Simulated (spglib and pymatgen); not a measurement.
Space group I-4m2 (No. 119); a = b = 7.115 Å, c = 6.237 Å, α = β = γ = 90.00°

```
atom  site  symmetry       x       y       z
----  ----  --------  ------  ------  ------
Ca      2a      -4m2  0.0000  0.0000  0.0000
Zr      2d      -4m2  0.5000  0.0000  0.2500
V       2c      -4m2  0.0000  0.5000  0.2500
V       2b      -4m2  0.0000  0.0000  0.5000
O       8i       .m.  0.0000  0.3219  0.0592
O       8i       .m.  0.1968  0.0000  0.3336
```

Problem. Decompose the zone-centre vibrations into irreducible representations and say which are IR or Raman active.

Solution. Point group -42m, 12 atoms in the primitive cell, 36 modes. Γ = 4A1 + 2A2 + 2B1 + 8B2 + 10E. Acoustic: B2 + E. IR active: 7B2 + 9E. Raman active: 4A1 + 2B1 + 7B2 + 9E. Silent: 2A2. (Labels as in phonopy's character tables, standard setting.)

Problem. Can this crystal be polar, piezoelectric or chiral, and how many independent tensor components has it?

Solution. 
| Property | Result |
|---|---|
| Point group | -42m |
| Centre of inversion | no |
| Chiral (Sohncke) group | no |
| Spontaneous polarisation | forbidden |
| Dielectric tensor | 2 independent; non-zero ε11, ε22, ε33 |
| Piezoelectric tensor | 2 independent; non-zero d15, d24, d31, d32 |
| Elastic tensor | 6 independent; non-zero C11, C12, C13, C22, C23, C33, C44, C55, C66 |

(Cartesian frame: a along x, b in the xy plane; Voigt indices.)

Coordinates from mp-1226968 of the Materials Project (computed, not measured). Worked out with spglib and pymatgen to 0.01 Å.
